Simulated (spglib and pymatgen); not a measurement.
**TmGaPd in Pnma**

Space group Pnma (No. 62); a = 6.8229 Å, b = 4.4098 Å, c = 7.5318 Å, α = 90.00°, β = 90.00°, γ = 90.00°

| atom | site | symmetry | x | y | z |
|---|---|---|---|---|---|
| Tm | 4c | .m. | 0.4845 | 0.2500 | 0.2004 |
| Ga | 4c | .m. | 0.1786 | 0.7500 | 0.0769 |
| Pd | 4c | .m. | 0.2194 | 0.2500 | 0.9050 |

### Question
Expand the sites to the full conventional cell.

### Answer
12 atoms, in fractional coordinates:

```json
[
 {"atom": "Tm", "x": "0.0155", "y": "0.7500", "z": "0.7004"},
 {"atom": "Tm", "x": "0.4845", "y": "0.2500", "z": "0.2004"},
 {"atom": "Tm", "x": "0.5155", "y": "0.7500", "z": "0.7996"},
 {"atom": "Tm", "x": "0.9845", "y": "0.2500", "z": "0.2996"},
 {"atom": "Ga", "x": "0.1786", "y": "0.7500", "z": "0.0769"},
 {"atom": "Ga", "x": "0.3214", "y": "0.2500", "z": "0.5769"},
 {"atom": "Ga", "x": "0.6786", "y": "0.7500", "z": "0.4231"},
 {"atom": "Ga", "x": "0.8214", "y": "0.2500", "z": "0.9231"},
 {"atom": "Pd", "x": "0.2194", "y": "0.2500", "z": "0.9050"},
 {"atom": "Pd", "x": "0.2806", "y": "0.7500", "z": "0.4050"},
 {"atom": "Pd", "x": "0.7194", "y": "0.2500", "z": "0.5950"},
 {"atom": "Pd", "x": "0.7806", "y": "0.7500", "z": "0.0950"}
]
```

Coordinates from mp-1103022 of the Materials Project (computed, not measured). (spglib and pymatgen; tolerance 0.01 Å.)
